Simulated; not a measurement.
Molecule: GeHCl$_{2}$, net charge 0, doublet state. SMILES: [Cl][GeH][Cl]
Structure (B3LYP-D3(BJ)/def2-TZVP minimum search):
```xyz
4

Ge    -0.0828     0.5378     0.3317
Cl     1.8280    -0.3165    -0.2602
Cl    -1.6624    -0.7210    -0.4752
H     -0.1658     0.4271     1.8880
```
Charge 0, spin multiplicity 2.

Property: vertical ionisation energy (to the singlet state of charge +1; each state is the SCF solution reached for its spin), in eV. Conventions: valence correlation only, UHF/UKS for unpaired electrons, spin-orbit terms neglected. Frozen are the shells of the preceding noble gas and the d and f shells that filled before the atom's block. Non-relativistic. CBS marks a two-point X^-3 extrapolation of the correlation energy; Hartree-Fock from the larger set. [CCSD(T)-MP2]/basis is that difference in the basis named.

RI-MP2/CBS(def2-TZVPPD,def2-QZVPPD)+[CCSD(T)-MP2]/def2-TZVPPD gives 9.28 eV.

### Question
Another calculation gave 9.49 eV. Which level was it?
(A) PBE/def2-TZVPD
(B) BHLYP/def2-TZVPD
(C) B3LYP/def2-TZVPD

### Answer
B, BHLYP/def2-TZVPD. The others give 9.34 (B3LYP), 9.09 (PBE) eV.
